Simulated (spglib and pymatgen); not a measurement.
## Zr₄In₅Co₂: one structure

An unreduced description of a crystal follows.

```cif
data_Co2In5Zr4
_chemical_formula_sum 'Co2 In5 Zr4'
_space_group_name_H-M_alt 'P 1'
_space_group_IT_number 1
_cell_length_a 3.29032
_cell_length_b 9.03754
_cell_length_c 11.73381
_cell_angle_alpha 135.792
_cell_angle_beta 106.285
_cell_angle_gamma 90.000
loop_
_space_group_symop_operation_xyz
  'x, y, z'
loop_
_atom_site_label
_atom_site_type_symbol
_atom_site_fract_x
_atom_site_fract_y
_atom_site_fract_z
_atom_site_occupancy
Co1 Co 0.07855 0.72130 0.26063 1
Co2 Co 0.23383 0.60902 0.41591 1
In1 In 0.31437 0.18024 0.49645 1
In2 In 0.65619 0.66516 0.83827 1
In3 In 0.61593 0.95692 0.79801 1
In4 In 0.99801 0.15008 0.18009 1
In5 In 0.69645 0.37340 0.87853 1
Zr1 Zr 0.45554 0.40620 0.13762 1
Zr2 Zr 0.47440 0.82461 0.15648 1
Zr3 Zr 0.83798 0.50571 0.52006 1
Zr4 Zr 0.85684 0.92412 0.53892 1
```

**Question.** Determine the space group and list the independent atoms.

**Answer.** Monoclinic, point group 2/m, Pearson symbol mP11; the primitive cell holds 11 atoms. Sites, in one of the equivalent choices of origin:

Space group P2/m (No. 10); a = 7.5169 Å, b = 3.2903 Å, c = 9.0375 Å, α = γ = 90.00°, β = 94.78°

```json
[
 {"atom": "Zr", "site": "2n", "symmetry": "m", "x": "0.2006", "y": "0.5000", "z": "0.4417"},
 {"atom": "Zr", "site": "2n", "symmetry": "m", "x": "0.8182", "y": "0.5000", "z": "0.1588"},
 {"atom": "In", "site": "2m", "symmetry": "m", "x": "0.5403", "y": "0.0000", "z": "0.3320"},
 {"atom": "In", "site": "2m", "symmetry": "m", "x": "0.1582", "y": "0.0000", "z": "0.1431"},
 {"atom": "In", "site": "1d", "symmetry": "2/m", "x": "0.5000", "y": "0.0000", "z": "0.0000"},
 {"atom": "Co", "site": "2m", "symmetry": "m", "x": "0.0776", "y": "0.0000", "z": "0.6338"}
]
```

Coordinates from mp-607475 of the Materials Project (computed, not measured). By spglib and pymatgen, symprec 0.01 Å.
